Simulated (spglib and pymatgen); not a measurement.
GaH$_{3}$O$_{3}$ in R-3

```cif
data_H36Ga12O36
_chemical_formula_sum 'Ga12 H36 O36'
_space_group_name_H-M_alt 'R-3 :H'
_space_group_IT_number 148
_space_group_name_Hall '-R 3'
_cell_length_a 10.56322
_cell_length_b 10.56322
_cell_length_c 6.38582
_cell_angle_alpha 90.000
_cell_angle_beta 90.000
_cell_angle_gamma 120.000
loop_
_atom_site_label
_atom_site_type_symbol
_atom_site_symmetry_multiplicity
_atom_site_Wyckoff_symbol
_atom_site_fract_x
_atom_site_fract_y
_atom_site_fract_z
_atom_site_occupancy
Ga1 Ga 9 d 0.50000 0.50000 0.50000 1
Ga2 Ga 3 b 0.00000 0.00000 0.50000 1
H1 H 18 f 0.08985 0.36213 0.17825 1
H2 H 18 f 0.11487 0.18636 0.22908 1
O1 O 18 f 0.04853 0.27244 0.09160 1
O2 O 18 f 0.16231 0.14708 0.32281 1
```

Problem. Can this crystal be polar, piezoelectric or chiral, and how many independent tensor components has it?

Solution. 
- Point group: -3
- Centre of inversion: yes
- Chiral (Sohncke) group: no
- Spontaneous polarisation: forbidden
- Dielectric tensor: 2 independent; non-zero ε11, ε22, ε33
- Piezoelectric tensor: all zero
- Elastic tensor: 7 independent; non-zero C11, C12, C13, C14, C15, C22, C23, C24, C25, C33, C44, C46, C55, C56, C66

(Cartesian frame: a along x, b in the xy plane; Voigt indices.)

Structure: Materials Project mp-626729, relaxed with DFT. Worked out with spglib and pymatgen to 0.01 Å.
